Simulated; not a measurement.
**Habitual settings against a tight run: TiPd₃ (P1, 4 atoms in the cell)**

Self-consistent single point.

```xyz
4
Lattice="3.8977 0.0000 0.0000 0.0000 3.8977 0.0000 0.0000 0.0000 3.8977" Properties=species:S:1:pos:R:3 pbc="T T T"
Ti    -0.0721    -0.0107    -0.0121
Pd     0.0196     1.9657     1.9105
Pd     2.0170     0.0008     1.9820
Pd     1.9332     1.9418     0.0173
```

Method of the run: PBEsol, default PAW files made with PBE (plane waves).

Base settings: basis.ecutwfc = 420 eV; kpoints.mp_grid.grid = 6 6 6; hamiltonian.xc = pbesol; hamiltonian.pseudopotentials = {kind: paw} (the program's default PAW files); scf.occupations.method = cold; scf.occupations.width = 0.2 eV.

Tight run (finer mesh or higher cutoff; not a proven limit): basis.ecutwfc: 420 eV → 590 eV; kpoints.mp_grid.grid: 6 6 6 → 9 9 9; scf.convergence.dr2_threshold: default (1e-07 eV) → 1e-09 eV. It gave Fermi level (on the code's own zero) 19.56 eV; pressure -4.02 GPa; largest force (vector length) 0.507 eV/Å.

Quick runs, as changes from the base:
- A: the base itself
- B: basis.ecutwfc: 420 eV → 295 eV; kpoints.mp_grid.grid: 6 6 6 → 8 8 8; scf.occupations.width: 0.2 eV → 0.272 eV; scf.convergence.dr2_threshold: default (1e-07 eV) → 0.001 eV
- C: basis.ecutwfc: 420 eV → 250 eV; scf.occupations.method: cold → methfessel_paxton; scf.occupations.width: 0.2 eV → 0.272 eV
- D: basis.ecutwfc: 420 eV → 210 eV; kpoints.mp_grid.grid: 6 6 6 → 2 2 2; scf.convergence.dr2_threshold: default (1e-07 eV) → 0.001 eV
- E: basis.ecutwfc: 420 eV → 295 eV; kpoints.mp_grid.grid: 6 6 6 → 4 4 4; scf.convergence.dr2_threshold: default (1e-07 eV) → 0.0001 eV
- F: basis.ecutwfc: 420 eV → 335 eV; scf.occupations.method: cold → methfessel_paxton; scf.occupations.width: 0.2 eV → 0.136 eV

Energies are extrapolated to zero smearing width, which holds to low order in the width alone.

The count of work is k-points × plane waves × bands × iterations; it is no time. 

Pressures in the table are the program's without its Pulay estimate, at a fixed set of plane waves; the tight run's value above holds the estimate.

The starting cell comes from a database of computed structures (which also holds hypothetical and non-ambient phases and stackings), without a prior relaxation at this level. Its atoms were displaced at random from the sites of space group no. 221. Spin polarisation is off. In the base run, with a pressure of about -4 GPa the cell is away from its equilibrium volume at this level.

```csv
run,energy less tight (meV/atom),pressure less tight (GPa),largest miss in a force vector (eV/Å),count of work / tight
A,2.2,0.06,0.012,0.14
B,233.9,-23.66,0.025,0.13
C,1595.4,-111.67,0.366,0.071
D,8143.8,-401.58,0.573,0.0043
E,243.6,-23.59,0.036,0.018
F,31.3,-4.34,0.014,0.095
```

Among the runs at the tight run's level, the energy misses run from 2.2 to 8143.8 meV/atom.

Keys are those of the program.
